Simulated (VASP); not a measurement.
# InBiTe2 with LDA: from relaxation to properties, part 3 of 4

Wanted: the relaxed cell of InBiTe2 and its properties. The cell is invented: it takes the structure of a Materials Project entry for BiTe (space group 166 there), with some of its atoms replaced by other elements, volume scaled by an estimate. It may not be a known or stable phase. The atoms of the start are displaced at random from the sites of a P2/m cell.

VASP 6.6.1; LDA; plane waves and PAW (Bi_d, Te, In_d); invented cell.

Still holding for the runs below: The k-mesh is coarse for a metal.

So far. Step 2 (Rough relaxation of the start cell): It ends with a largest force of 0.024 eV/Å and a pressure of -0.11 GPa. Step 3 (Relaxing cell and atoms (LDA)): It ends with a largest force of 0.002 eV/Å and a pressure of -0.01 GPa.

### Step 4. Density, ELF and potential (LDA)

The relaxed cell gets a fresh self-consistent run, on a basis set for its own volume, to fix the density and to check the remaining stress.

Contents of INCAR:

```
SYSTEM = InBiTe2
PREC = Accurate
ENCUT = 400
EDIFF = 1E-06
NELM = 100
ISMEAR = 0
SIGMA = 0.05
LREAL = .FALSE.
ALGO = Normal
GGA = CA
NBANDS = 26
LORBIT = 11
LWAVE = .FALSE.
LCHARG = .TRUE.
ISIF = 2
LELF = .TRUE.
LVHAR = .TRUE.
```

Contents of POSCAR:

```
InBiTe2
1.0
    4.2933807500      0.0000000000      0.0000000000
    0.0000000000      4.5437786200      0.0000000000
   -0.0079361500      0.0000000000      6.2643918100
Bi Te In
1 2 1
Direct
    0.0000000000      0.5000000000      0.5000000000
    0.5000000000      0.0000000000      0.5000000000
    0.0000000000      0.5000000000      0.0000000000
    0.5000000000      0.0000000000      0.0000000000
```

Contents of KPOINTS:

```
Automatic mesh
0
Gamma
5 5 4
0 0 0
```

The projector-augmented-wave data sets are Bi_d, Te and In_d (LDA family, release 64).

The cell reached was symmetrised within 0.01 Å before this step, which raises the operations from 1 to 4, which the run then keeps.

Run with:

```console
mpirun -np 2 vasp_std
```

Log:

```text
[banner, memory and clock lines left out]
running    2 mpi-ranks, on    1 nodes
 distrk:  each k-point on    2 cores,    1 groups
 distr:  one band on    1 cores,    2 groups

 POSCAR found type information on POSCAR BiTeIn
 POSCAR found :  3 types and       4 ions
 LDA part: xc-table for (Slater(with rela. corr.)+CA(PZ))
 , standard interpolation
 POSCAR, INCAR and KPOINTS ok, starting setup
 FFT: planning ... GRIDC
 FFT: planning ... GRID_SOFT
 FFT: planning ... GRID
 WAVECAR not read
 entering main loop
       N       E                     dE             d eps       ncg     rms          rms(c)
DAV:   1     0.329715618122E+03    0.32972E+03   -0.16397E+04  1716   0.137E+03
DAV:   2     0.162267891948E+02   -0.31349E+03   -0.30798E+03  1816   0.368E+02
DAV:   3    -0.151561899539E+02   -0.31383E+02   -0.30806E+02  2176   0.134E+02
DAV:   4    -0.163727518801E+02   -0.12166E+01   -0.12135E+01  2126   0.288E+01
DAV:   5    -0.164211389899E+02   -0.48387E-01   -0.48379E-01  2528   0.535E+00    0.792E+00
DAV:   6    -0.162582818493E+02    0.16286E+00   -0.48301E-01  2148   0.435E+00    0.526E+00
DAV:   7    -0.162543204602E+02    0.39614E-02   -0.14369E-01  2142   0.224E+00    0.951E-01
DAV:   8    -0.162509615043E+02    0.33590E-02   -0.24589E-02  2020   0.112E+00    0.425E-01
DAV:   9    -0.162510089507E+02   -0.47446E-04   -0.34355E-03  2202   0.296E-01    0.113E-01
DAV:  10    -0.162510058001E+02    0.31507E-05   -0.30620E-04  2248   0.888E-02    0.618E-02
DAV:  11    -0.162510098851E+02   -0.40850E-05   -0.41821E-05  2306   0.418E-02    0.143E-02
DAV:  12    -0.162510090047E+02    0.88041E-06   -0.79531E-06  1738   0.167E-02
   1 F= -.16251009E+02 E0= -.16250121E+02  d E =-.177600E-02
```

The job ended after 14 s (2 MPI ranks of AMD EPYC 9R45, shared host; peak memory 0.3 GiB; 27 s of CPU time).

From OUTCAR (step 4):

```text
  LATTYP: Found a simple monoclinic cell.
 ALAT       =     4.2933807500
 B/A-ratio  =     1.0583218411
 C/A-ratio  =     1.4590825277
 COS(beta)  =    -0.0012668658

 Subroutine GETGRP returns: Found  4 space group operations
 (whereof  4 operations were pure point group operations)

The static configuration has the point symmetry C_2h.

 Found     33 irreducible k-points:

   k-points           NKPTS =     33   k-points in BZ     NKDIM =     33   number of bands    NBANDS=     26

   dimension x,y,z NGX =    28 NGY =   30 NGZ =   42
   dimension x,y,z NGXF=    56 NGYF=   60 NGZF=   84

   ENCUT  =  400.0 eV  29.40 Ry    5.42 a.u.   7.00  7.41 10.22*2*pi/ulx,y,z

   NELECT =      40.0000    total number of electrons

 E-fermi :   6.6913

 k-point     1 :       0.0000    0.0000    0.0000
  band No.  band energies     occupation
    ...
     16       3.3112      2.00000
     17       3.8215      2.00000
     18       4.8126      2.00000
     19       4.9177      2.00000
     20       5.3400      2.00000
     21       9.3353      0.00000
     22       9.9405      0.00000
     23      10.1134      0.00000
     24      10.3515      0.00000
     25      11.7199      0.00000
    ...

 k-point     2 :       0.2000    0.0000   -0.0000
  band No.  band energies     occupation
    ...
     16       3.0745      2.00000
     17       3.7255      2.00000
     18       4.5546      2.00000
     19       5.1032      2.00000
     20       6.3380      2.00000
     21       8.4393      0.00000
     22       8.6274      0.00000
     23      10.3817      0.00000
     24      10.4611      0.00000
     25      11.5344      0.00000
    ...

  Total       -0.0213803      0.0187924     -0.0027008      0.0000000      0.0000000      0.0085893
  in kB       -0.2803041      0.2463749     -0.0354083      0.0000000      0.0000000      0.1126089
  external PRESSURE =      -0.0231125 kB  Pullay stress =       0.0000000 kB

  energy-cutoff  :      400.00
  volume of cell :      122.21
      direct lattice vectors                 reciprocal lattice vectors
     4.293380750  0.000000000  0.000000000     0.232916682  0.000000000  0.000295074
     0.000000000  4.543778620  0.000000000     0.000000000  0.220081145  0.000000000
    -0.007936150  0.000000000  6.264391810     0.000000000  0.000000000  0.159632416

 POSITION                                       TOTAL-FORCE (eV/Angst)
 -----------------------------------------------------------------------------------
     -0.00397      2.27189      3.13220         0.000000      0.000000      0.000000
      2.14272      0.00000      3.13220        -0.000000      0.000000      0.000000
      0.00000      2.27189      0.00000         0.000000      0.000000      0.000000
      2.14669      0.00000      0.00000        -0.000000      0.000000      0.000000
 -----------------------------------------------------------------------------------
    total drift:                                0.000000      0.000000     -0.000000

  FREE ENERGIE OF THE ION-ELECTRON SYSTEM (eV)
  ---------------------------------------------------
  free  energy   TOTEN  =       -16.2510090047 eV

  energy  without entropy=      -16.2492330064  energy(sigma->0) =      -16.25012101

 total charge
# of ion       s       p       d       tot
------------------------------------------
    1        1.578   1.237   9.936  12.752
    2        1.406   1.934   0.041   3.380
    3        1.402   1.944   0.037   3.383
    4        1.024   0.446   9.861  11.331
--------------------------------------------------
tot          5.410   5.561  19.875  30.846

[... 7 further parts left out ...]
```

This step gave:

```yaml
scf_cycles: 12
irreducible_k_points: 33
symmetry_operations: 4
pressure: -0.002311 GPa
```

Valence electrons inside each PAW sphere by angular momentum. Sphere charges, by row:

| atom | s (e) | p (e) | d (e) | tot (e) |
| --- | --- | --- | --- | --- |
| Bi1 | 1.578 | 1.237 | 9.936 | 12.75 |
| Te2 | 1.406 | 1.934 | 0.041 | 3.38 |
| Te3 | 1.402 | 1.944 | 0.037 | 3.383 |
| In4 | 1.024 | 0.446 | 9.861 | 11.33 |

Electrostatic potential energy in the ac plane at fractional y = 0.000, with atoms of Te and In within 0.2 Å of it. With pseudopotentials it is smooth inside the atoms' cores, unlike the true potential.

Values in eV, 20 rows by 14 columns, each cell a mean:
```
  4   3   1  -3 -25 -62 -85 -90 -79 -48 -15  -1   2   3
  4   3   2  -1 -12 -40 -60 -67 -55 -28  -7   0   3   3
  4   4   3   1  -2 -12 -23 -28 -20  -7  -1   2   3   4
  4   4   3   2   1  -1  -3  -4  -2   0   1   3   4   4
  4   4   4   3   2   1   0   0   0   1   3   3   4   4
  4   4   3   3   1   0  -2  -2  -2   0   2   3   4   4
  4   4   3   1  -2  -8 -16 -19 -13  -5   0   2   3   4
  3   3   2  -1  -9 -35 -56 -63 -51 -24  -5   0   3   3
  3   3   1  -4 -26 -66 -87 -91 -82 -52 -15  -2   2   3
  3   2   0  -7 -36 -78 -93 -93 -91 -65 -22  -3   2   3
  3   3   1  -5 -31 -72 -91 -93 -87 -58 -18  -2   2   3
  3   3   2  -2 -16 -49 -71 -77 -65 -35  -9  -1   2   3
  4   3   3   0  -4 -15 -29 -34 -25  -9  -2   1   3   3
  4   4   3   2   1  -2  -4  -5  -4  -1   1   3   4   4
  4   4   4   3   2   1   0   0   0   1   3   3   4   4
  4   4   3   3   2   0  -1  -1  -1   1   2   3   4   4
  4   4   3   2  -1  -6 -13 -15 -10  -3   0   2   3   4
  4   3   2   0  -7 -28 -46 -52 -41 -19  -4   1   3   4
  4   3   1  -3 -21 -55 -78 -84 -73 -42 -12   0   2   3
  4   3   1  -4 -29 -68 -90 -93 -85 -54 -18  -1   2   3
```
Columns run along a (4.3 Å; values clipped at the 3rd and 97th percentile), rows up along c (6.3 Å). Atoms in or near the plane, at fractional coordinates: Te at (0.50, 0.50), In at (0.50, 0.00).

ELF in the ac plane at fractional y = 0.000, with atoms of Te and In within 0.2 Å of it. It is the smooth field of the valence electrons, not physical close to the nuclei.

Values, 20 rows by 14 columns, each cell a mean:
```
0.07 0.11 0.21 0.27 0.34 0.17 0.05 0.04 0.07 0.25 0.33 0.25 0.17 0.09
0.06 0.09 0.18 0.25 0.32 0.29 0.18 0.14 0.21 0.33 0.30 0.23 0.14 0.07
0.04 0.06 0.13 0.22 0.26 0.32 0.34 0.34 0.34 0.30 0.25 0.19 0.09 0.05
0.02 0.04 0.08 0.15 0.23 0.26 0.29 0.29 0.28 0.25 0.20 0.12 0.06 0.03
0.02 0.03 0.06 0.14 0.25 0.35 0.40 0.41 0.39 0.32 0.21 0.11 0.05 0.02
0.03 0.05 0.13 0.30 0.50 0.65 0.72 0.74 0.71 0.60 0.43 0.23 0.09 0.04
0.04 0.09 0.26 0.52 0.72 0.81 0.85 0.86 0.84 0.79 0.66 0.43 0.18 0.06
0.06 0.14 0.41 0.68 0.82 0.85 0.85 0.85 0.85 0.84 0.78 0.61 0.29 0.10
0.08 0.19 0.51 0.76 0.84 0.82 0.75 0.71 0.77 0.84 0.82 0.70 0.37 0.13
0.08 0.21 0.55 0.78 0.84 0.78 0.64 0.57 0.69 0.82 0.83 0.73 0.41 0.15
0.08 0.20 0.53 0.77 0.84 0.80 0.70 0.65 0.74 0.83 0.83 0.71 0.39 0.14
0.07 0.16 0.46 0.72 0.83 0.84 0.82 0.81 0.83 0.84 0.80 0.65 0.32 0.11
0.05 0.11 0.33 0.60 0.77 0.84 0.87 0.87 0.86 0.82 0.72 0.51 0.22 0.08
0.03 0.06 0.17 0.38 0.59 0.72 0.78 0.80 0.77 0.68 0.51 0.30 0.11 0.04
0.02 0.03 0.08 0.19 0.33 0.47 0.54 0.56 0.52 0.42 0.28 0.14 0.06 0.03
0.02 0.03 0.07 0.14 0.22 0.27 0.29 0.30 0.29 0.26 0.19 0.11 0.05 0.03
0.03 0.05 0.10 0.19 0.24 0.29 0.32 0.33 0.32 0.27 0.23 0.16 0.08 0.04
0.05 0.08 0.16 0.24 0.30 0.33 0.27 0.23 0.29 0.34 0.28 0.22 0.12 0.06
0.06 0.10 0.20 0.27 0.34 0.21 0.07 0.05 0.11 0.28 0.32 0.24 0.16 0.08
0.07 0.11 0.21 0.28 0.33 0.13 0.04 0.20 0.05 0.22 0.33 0.25 0.17 0.09
```
Columns run along a (4.3 Å), rows up along c (6.3 Å). Atoms in or near the plane, at fractional coordinates: Te at (0.50, 0.50), In at (0.50, 0.00).

Valence density in the ac plane at fractional y = 0.000, with atoms of Te and In within 0.2 Å of it. It is the smooth field of the valence electrons, not physical close to the nuclei.

Ten steps, logarithmic in the rise over the least value, from '_' (0 e/Å³) to '@' (11 e/Å³), each cell a mean:
```
------==++##@@@@%%**==------
--------==**######++==------
----------==++++++==--------
------------======----------
----------------------------
------------======----------
----------==========--------
--------==============------
------======----======------
------======::__--======----
------======--::--======----
------================------
--------==============------
----------========----------
----------------------------
--------------==------------
----------==========--------
--------==++**##**====------
--------++##%%@@%%**==------
------==++%%@@@@@@##==------
```
Columns run along a (4.3 Å), rows up along c (6.3 Å). Atoms in or near the plane, at fractional coordinates: Te at (0.50, 0.50), In at (0.50, 0.00).

The pressure is 0.00 GPa and the largest force 0.000 eV/Å.

### Step 5. Band structure (LDA)

The mesh alone shows little of the dispersion and can miss band extrema, so KPOINTS_OPT adds a path through the symmetry points after the self-consistent cycle.

Contents of INCAR:

```
SYSTEM = InBiTe2
PREC = Accurate
ENCUT = 400
EDIFF = 1E-06
NELM = 100
ISMEAR = 0
SIGMA = 0.05
LREAL = .FALSE.
ALGO = Normal
GGA = CA
NBANDS = 34
LORBIT = 11
LWAVE = .FALSE.
LCHARG = .FALSE.
KPAR = 2
```

POSCAR is that of step 4.

KPOINTS is that of step 4.

Contents of KPOINTS_OPT:

```
Line mode
16
Line-mode
Reciprocal
  0.00000000   0.00000000   0.00000000 GAMMA
  0.00000000   0.00000000   0.50000000 Y

  0.00000000   0.00000000   0.50000000 Y
 -0.49956667   0.00000000   0.50092343 H

 -0.49956667   0.00000000   0.50092343 H
 -0.50000000   0.00000000   0.50000000 C

 -0.50000000   0.00000000   0.50000000 C
 -0.50000000   0.50000000   0.50000000 E

 -0.50000000   0.50000000   0.50000000 E
 -0.50043333   0.50000000   0.49907657 M1

 -0.50043333   0.50000000   0.49907657 M1
 -0.50000000   0.50000000   0.00000000 A

 -0.50000000   0.50000000   0.00000000 A
 -0.50000000   0.00000000   0.00000000 X

 -0.50000000   0.00000000   0.00000000 X
 -0.50043333   0.00000000   0.49907657 H1

 -0.49956667   0.50000000   0.50092343 M
  0.00000000   0.50000000   0.50000000 D

  0.00000000   0.50000000   0.50000000 D
  0.00000000   0.50000000   0.00000000 Z

  0.00000000   0.00000000   0.50000000 Y
  0.00000000   0.50000000   0.50000000 D
```

Run with:

```console
mpirun -np 2 vasp_std
```

Log:

```text
[... set-up lines as in an earlier step ...]
 entering main loop
       N       E                     dE             d eps       ncg     rms          rms(c)
DAV:   1     0.337033118575E+03    0.33703E+03   -0.15591E+04  2244   0.105E+03
DAV:   2     0.198910906537E+02   -0.31714E+03   -0.30468E+03  2316   0.308E+02
DAV:   3    -0.148681328413E+02   -0.34759E+02   -0.34073E+02  2784   0.114E+02
DAV:   4    -0.163541303295E+02   -0.14860E+01   -0.14832E+01  2768   0.250E+01
DAV:   5    -0.164213937313E+02   -0.67263E-01   -0.67258E-01  3414   0.499E+00    0.789E+00
DAV:   6    -0.162593491290E+02    0.16204E+00   -0.41628E-01  2900   0.338E+00    0.519E+00
DAV:   7    -0.162534995789E+02    0.58496E-02   -0.10565E-01  3038   0.162E+00    0.993E-01
DAV:   8    -0.162509738203E+02    0.25258E-02   -0.16854E-02  2836   0.792E-01    0.351E-01
DAV:   9    -0.162510001084E+02   -0.26288E-04   -0.21351E-03  2966   0.196E-01    0.100E-01
DAV:  10    -0.162510065208E+02   -0.64124E-05   -0.17260E-04  2834   0.524E-02    0.631E-02
DAV:  11    -0.162510096165E+02   -0.30958E-05   -0.24934E-05  3168   0.275E-02    0.115E-02
DAV:  12    -0.162510089392E+02    0.67729E-06   -0.43112E-06  2400   0.116E-02
   1 F= -.16251009E+02 E0= -.16250121E+02  d E =-.177609E-02
 Start KPOINTS_OPT (optional k-point list driver)
k-point batch [1-33\176]
       N       E                     dE             ncg
DAV:   1     0.496256232951E+04   -0.92181E+04     2244
DAV:   2    -0.555580451794E+04   -0.10518E+05     2326
DAV:   3    -0.674333645638E+04   -0.11875E+04     2724
DAV:   4    -0.679597723034E+04   -0.52641E+02     2770
DAV:   5    -0.679840227533E+04   -0.24250E+01     3286
DAV:   6    -0.679845192568E+04   -0.49650E-01     3158
DAV:   7    -0.679845305337E+04   -0.11277E-02     3274
DAV:   8    -0.679845308252E+04   -0.29143E-04     3026
DAV:   9    -0.679845308322E+04   -0.70316E-06     1864
[...]
k-point batch [166-176\176]
       N       E                     dE             ncg
DAV:   1     0.181653614055E+05   -0.61404E+04      748
DAV:   2     0.147336258192E+05   -0.34317E+04      764
DAV:   3     0.143420141099E+05   -0.39161E+03      904
DAV:   4     0.143242317471E+05   -0.17782E+02      936
DAV:   5     0.143233744188E+05   -0.85733E+00     1152
DAV:   6     0.143233614779E+05   -0.12941E-01     1000
DAV:   7     0.143233610887E+05   -0.38928E-03     1168
DAV:   8     0.143233610801E+05   -0.85789E-05      928
DAV:   9     0.143233610798E+05   -0.23030E-06      680
```

Elapsed: 76 s, on 2 MPI ranks; peak memory 0.48 GiB.

Parts of OUTCAR (step 5):

```text
   k-points           NKPTS =     33   k-points in BZ     NKDIM =     33   number of bands    NBANDS=     34

   NELECT =      40.0000    total number of electrons

 E-fermi :   6.6913

 k-point     1 :       0.0000    0.0000    0.0000
  band No.  band energies     occupation
    ...
     16       3.3111      2.00000
     17       3.8216      2.00000
     18       4.8126      2.00000
     19       4.9176      2.00000
     20       5.3399      2.00000
     21       9.3352      0.00000
     22       9.9405      0.00000
     23      10.1134      0.00000
     24      10.3515      0.00000
     25      11.7199      0.00000
    ...

  Total       -0.0249130      0.0151559     -0.0061907      0.0000000      0.0000000      0.0085847
  in kB       -0.3266183      0.1986997     -0.0811620      0.0000000      0.0000000      0.1125484
  external PRESSURE =      -0.0696935 kB  Pullay stress =       0.0000000 kB

 POSITION                                       TOTAL-FORCE (eV/Angst)
 -----------------------------------------------------------------------------------
     -0.00397      2.27189      3.13220         0.000000      0.000000      0.000000
      2.14272      0.00000      3.13220         0.000000      0.000000      0.000000
      0.00000      2.27189      0.00000         0.000000      0.000000      0.000000
      2.14669      0.00000      0.00000        -0.000000      0.000000      0.000000
 -----------------------------------------------------------------------------------
    total drift:                                0.000000      0.000000     -0.000000

  FREE ENERGIE OF THE ION-ELECTRON SYSTEM (eV)
  ---------------------------------------------------
  free  energy   TOTEN  =       -16.2510089392 eV

  energy  without entropy=      -16.2492328523  energy(sigma->0) =      -16.25012090

[... 8 parts as in an earlier step ...]

[... 8 further parts left out ...]
```

Within 0.02 Å the cell has space group Pmmm; at a tight tolerance a small distortion makes it P2/m. Spin-orbit coupling is off here; with elements this heavy it splits and shifts levels by tenths of an eV or more.

Numbers from this step:

| Quantity | Value |
| --- | --- |
| bands | 34 |
| pressure | -0.006969 GPa |

Electronic bands along the path, in eV, zero at the Fermi level; # counts the bands kept:

| point | #5 | #6 | #7 | #8 | #9 | #10 | #11 | #12 |
| --- | --- | --- | --- | --- | --- | --- | --- | --- |
| Γ | -2.87 | -1.88 | -1.77 | -1.35 | 2.64 | 3.25 | 3.42 | 3.66 |
| 0.47 of the way | -3.27 | -2.10 | -1.55 | -0.52 | 1.87 | 2.80 | 3.24 | 3.41 |
| Y | -2.40 | -1.88 | -1.84 | -1.51 | 2.10 | 3.13 | 3.26 | 3.43 |
| 0.53 of the way | -1.89 | -1.85 | -1.49 | -0.38 | 1.05 | 1.24 | 1.28 | 2.67 |
| H | -1.24 | -1.18 | -0.99 | -0.77 | -0.71 | -0.33 | 1.35 | 1.85 |
| 0.53 of the way | -1.24 | -1.18 | -0.99 | -0.77 | -0.71 | -0.33 | 1.35 | 1.85 |
| C | -1.24 | -1.18 | -0.99 | -0.77 | -0.71 | -0.33 | 1.35 | 1.85 |
| 0.47 of the way | -2.77 | -2.24 | -1.04 | -0.13 | 0.35 | 1.95 | 2.32 | 2.41 |
| E | -3.95 | -3.90 | -0.91 | 0.14 | 0.30 | 2.69 | 4.58 | 4.85 |
| 0.47 of the way | -3.95 | -3.90 | -0.91 | 0.14 | 0.30 | 2.69 | 4.58 | 4.85 |
| M1 | -3.95 | -3.90 | -0.91 | 0.14 | 0.30 | 2.69 | 4.58 | 4.85 |
| 0.53 of the way | -3.57 | -3.52 | -2.98 | -1.54 | 2.82 | 3.31 | 3.32 | 4.93 |
| A | -3.74 | -3.28 | -3.24 | -3.02 | 2.68 | 2.69 | 4.54 | 4.83 |
| 0.47 of the way | -4.00 | -3.18 | -2.35 | -1.37 | 2.55 | 2.67 | 3.40 | 3.44 |
| X | -1.95 | -1.74 | -1.71 | -0.95 | 0.16 | 1.70 | 2.11 | 2.61 |
| 0.47 of the way | -1.90 | -1.62 | -1.58 | -0.81 | -0.16 | 1.36 | 1.65 | 2.32 |
| H1 | -1.24 | -1.18 | -0.99 | -0.77 | -0.71 | -0.33 | 1.35 | 1.85 |
| jump to M | -3.95 | -3.90 | -0.91 | 0.14 | 0.30 | 2.69 | 4.58 | 4.85 |
| 0.47 of the way | -2.94 | -2.32 | -1.06 | -0.15 | 0.31 | 2.12 | 3.18 | 3.25 |
| D | -1.20 | -0.86 | -0.86 | -0.46 | -0.27 | -0.26 | 1.71 | 1.89 |
| 0.47 of the way | -1.54 | -1.17 | -1.16 | -0.30 | 0.18 | 1.69 | 1.78 | 2.34 |
| Z | -1.60 | -1.37 | -1.26 | -0.45 | 0.56 | 2.17 | 2.64 | 3.11 |
| jump to Y | -2.40 | -1.88 | -1.84 | -1.51 | 2.10 | 3.13 | 3.26 | 3.43 |
| 0.47 of the way | -2.03 | -1.60 | -1.48 | -0.46 | 1.41 | 1.72 | 1.78 | 2.71 |
| D | -1.20 | -0.86 | -0.86 | -0.46 | -0.27 | -0.26 | 1.71 | 1.89 |

Of the projections kept (Bi, Te, In), the largest for each band there; the rest of the weight can lie on other orbitals:

| point | #5 | #6 | #7 | #8 | #9 | #10 | #11 | #12 |
| --- | --- | --- | --- | --- | --- | --- | --- | --- |
| Γ | In 0.72 | Te 0.80 | Te 0.79 | Te 0.83 | Te 0.53 | Bi 0.63 | Bi 0.60 | Bi 0.54 |
| Y | Te 0.78 | Te 0.74 | Te 0.81 | Bi 0.44 | Te 0.53 | Te 0.54 | Bi 0.60 | In 0.54 |
| H | Te 0.93 | Te 0.92 | Te 0.72 | Bi 0.74 | Bi 0.92 | Bi 0.81 | In 0.67 | In 0.60 |
| C | Te 0.93 | Te 0.92 | Te 0.72 | Bi 0.74 | Bi 0.92 | Bi 0.81 | In 0.67 | In 0.60 |
| E | Te 0.72 | Te 0.70 | Te 0.85 | Bi 0.85 | Te 0.64 | In 0.80 | Te 0.69 | Te 0.63 |
| M1 | Te 0.72 | Te 0.70 | Te 0.85 | Bi 0.85 | Te 0.64 | In 0.80 | Te 0.69 | Te 0.64 |

There is no gap at this level.

[end of part 3 of 4]

[Lines on the potential files, build, host, timing and source positions are cut from VASP's logs without a mark.]

[Logs are printed without paths, hosts, clocks, repeated set-up lines and the standing remarks that a program may print on its own settings, such as how far it seeks lower states.]

[Hosts, paths, dates, database ids (printed as entryN), source tags and the programs' standing remarks are cut or masked in the printed files.]

[A measured line is paired with the nearest computed mode of its activity, which favours agreement.]

[In band tables of VASP the shares of atoms and orbitals are scaled to a sum of 1 inside the atoms' spheres.]
